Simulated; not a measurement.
**Variants of one calculation on CsPO₃ (P2_1/c, 20 atoms in the cell)**

```
CELL_PARAMETERS angstrom
      6.81261     0.00000     0.00000
      0.00000     4.30527     0.00000
     -5.52646     0.00000    12.65010
ATOMIC_POSITIONS crystal
  Cs 0.68453 0.63159 0.40958
  Cs 0.31547 0.36841 0.59042
  Cs 0.31547 0.13159 0.09042
  Cs 0.68453 0.86841 0.90958
  P  0.13194 0.99234 0.31758
  P  0.86806 0.00766 0.68242
  P  0.86806 0.49234 0.18242
  P  0.13194 0.50766 0.81758
  O  0.66778 0.63564 0.17996
  O  0.33222 0.36436 0.82004
  O  0.33222 0.13564 0.32004
  O  0.66778 0.86436 0.67996
  O  0.06053 0.74270 0.22218
  O  0.93947 0.25730 0.77782
  O  0.93947 0.24270 0.27782
  O  0.06053 0.75730 0.72218
  O  0.12727 0.84866 0.41434
  O  0.87273 0.15134 0.58566
  O  0.87273 0.34866 0.08566
  O  0.12727 0.65134 0.91434
```

Base run A: PBEsol, default PAW files made with PBE, self-consistent single point.

Its settings: basis.ecutwfc = 420 eV; kpoints.mp_grid.grid = 3 4 2; hamiltonian.xc = pbesol; hamiltonian.pseudopotentials = {kind: paw} (the program's default PAW files); scf.occupations.method = fixed.

The starting cell comes from a database of computed structures (which also holds hypothetical and non-ambient phases and stackings), without a prior relaxation at this level. The program's pressure includes its estimate of the finite-basis (Pulay) stress.

ΔF is the free energy per atom less that of run A. A dash stands where there is no value to compare (another energy zero or no entropy term, no result, no spin, no clean gap, or a mesh too coarse for one). 

```json
[
 {"run": "A", "change": "base", "ΔF (meV/atom)": "0.00", "pressure (GPa)": "1.71", "largest force (eV/Å)": "0.758", "gap on the mesh (eV)": "5.348", "rough core time (s)": "30"},
 {"run": "B", "change": "scf.occupations.method: fixed → cold; scf.occupations.width: default → 0.8 eV; width narrowed by the program to 0.6730 eV", "ΔF (meV/atom)": "0.00", "pressure (GPa)": "1.71", "largest force (eV/Å)": "0.758", "gap on the mesh (eV)": "5.348", "rough core time (s)": "40"},
 {"run": "C", "change": "hamiltonian.pseudopotentials: {kind: paw} (the program's default PAW files) → {kind: paw_fr}; magnetization.noncollinear: default → true; magnetization.spin_orbit: default → false", "ΔF (meV/atom)": "–", "pressure (GPa)": "1.71", "largest force (eV/Å)": "0.758", "gap on the mesh (eV)": "5.348", "rough core time (s)": "200"},
 {"run": "D", "change": "scf.convergence.dr2_threshold: default (1e-07 eV) → 1e-06 eV", "ΔF (meV/atom)": "0.00", "pressure (GPa)": "1.71", "largest force (eV/Å)": "0.758", "gap on the mesh (eV)": "5.348", "rough core time (s)": "20"},
 {"run": "E", "change": "scf.mixing.algorithm: default (the program chose MSR1) → broyden; scf.mixing.beta: default → 0.3", "ΔF (meV/atom)": "0.00", "pressure (GPa)": "1.71", "largest force (eV/Å)": "0.758", "gap on the mesh (eV)": "5.348", "rough core time (s)": "30"},
 {"run": "F", "change": "scf.algorithm: default → direct_min", "ΔF (meV/atom)": "0.00", "pressure (GPa)": "1.71", "largest force (eV/Å)": "0.758", "gap on the mesh (eV)": "5.348", "rough core time (s)": "200"},
 {"run": "G", "change": "scf.mixing.algorithm: default (the program chose MSR1) → broyden", "ΔF (meV/atom)": "0.00", "pressure (GPa)": "1.71", "largest force (eV/Å)": "0.758", "gap on the mesh (eV)": "5.348", "rough core time (s)": "30"}
]
```

Run B against A: The free energy stays essentially unchanged (within 1 meV/atom), the pressure stays at 1.71 GPa, the largest force stays at 0.758 eV/Å and the gap on the mesh stays at 5.348 eV.

Run C against A: The pressure stays at 1.71 GPa, the largest force stays at 0.758 eV/Å and the gap on the mesh stays at 5.348 eV.

Run G against A: The free energy hardly moves (within 1 meV/atom), the pressure stays at 1.71 GPa, the largest force stays at 0.758 eV/Å and the gap on the mesh stays at 5.348 eV.

Keys are those of the program.
